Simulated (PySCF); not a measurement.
Gas-phase reaction: 2 H3SiNH2 = 2 NH3 + H2 + 2 SiH

Energies from PySCF, thermal terms from the rigid-rotor harmonic-oscillator model, ideal gas at 1 bar. † marks an energy on the PBE0/def2-TZVP geometry and frequencies; other levels use their own. CCSD(T) freezes the core. 6-31G* has spherical d functions here. Open shells (unrestricted): SiH (multiplicity 2, electronic degeneracy 4); the rest are closed-shell singlets. Spin-orbit splitting is ignored; it lowers the true energy and changes the entropy of SiH. H3SiNH2: computed as isolated molecules; such fragments, hydroxides, amides, oligomers or adducts are transient or little studied in the gas. CCSD(T) isn't extrapolated to the basis-set limit; its ΔH°(298 K) is 700.7 kJ in def2-SVP and 730.3 kJ in def2-TZVPP. The harmonic model lacks anharmonicity and excited electronic states, which grow with temperature; levels with a mode under 35 cm⁻¹ are left out. Internal rotation in H3SiNH2 is treated as a harmonic vibration of one conformer, which makes the entropy rough. Warning, large T1 diagnostic: SiH (CCSD(T)/def2-TZVPP†).

ΔH° and ΔS° at 298 K: CCSD(T)/def2-SVP† 701 kJ, 384 J/K; CCSD(T)/def2-TZVPP† 730 kJ, 384 J/K; HF/6-31G* 647 kJ, 385 J/K.

With the heat capacities included, give log10 K (1 bar) at 500, 800, 1400, 1800, 2000 K from CCSD(T)/def2-SVP†, CCSD(T)/def2-TZVPP†, HF/6-31G*.


| T (K) | CCSD(T)/def2-SVP† | CCSD(T)/def2-TZVPP† | HF/6-31G* |
|---|---|---|---|
| 500 | -53.1 | -56.2 | -47.3 |
| 800 | -25.6 | -27.6 | -21.9 |
| 1400 | -6.4 | -7.5 | -4.1 |
| 1800 | -0.8 | -1.7 | 1.0 |
| 2000 | 1.1 | 0.3 | 2.7 |
